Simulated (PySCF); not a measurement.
3-hydroxypropanenitrile (C3H5NO), SMILES N#CCCO.

Geometry: PBE0-D3(BJ)/def2-SVP. The values are those of a single conformer.

The numbers are results of PBE/def2-TZVP (PySCF), not measurements.

```
Item                                                                                                           Result
---------------------------------------------------------------------------------------------  ----------------------
total energy                                                                                       -247.07746 hartree
highest occupied level                                                                                       -7.01 eV
lowest empty level                                                                                           -0.62 eV
orbital gap                                                                                                   6.40 eV
dipole moment                                                                                                  3.62 D
quadrupole, principal values (traceless, Buckingham form, about the centre of nuclear charge)  -16.01, 6.32, 9.69 D·Å
mean static polarisability                                                                       45.1 bohr³ (6.69 Å³)
polarisability, principal values                                                               36.2, 38.6, 60.6 bohr³
```
